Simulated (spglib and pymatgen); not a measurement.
Yb in P6₃/mmc

Space group P6₃/mmc (No. 194); a = 3.8529 Å, b = 3.8529 Å, c = 6.3770 Å, α = 90.00°, β = 90.00°, γ = 120.00°

| atom | site | symmetry | x | y | z |
|---|---|---|---|---|---|
| Yb | 2c | -6m2 | 0.3333 | 0.6667 | 0.2500 |

Q: Expand the sites to the full conventional cell.

A: 2 atoms, in fractional coordinates:

```csv
atom,x,y,z
Yb,0.3333,0.6667,0.2500
Yb,0.6667,0.3333,0.7500
```

The structure is the DFT-relaxed one (GGA, GGA+U or r2SCAN) of Materials Project entry mp-141. (spglib and pymatgen; tolerance 0.01 Å.)
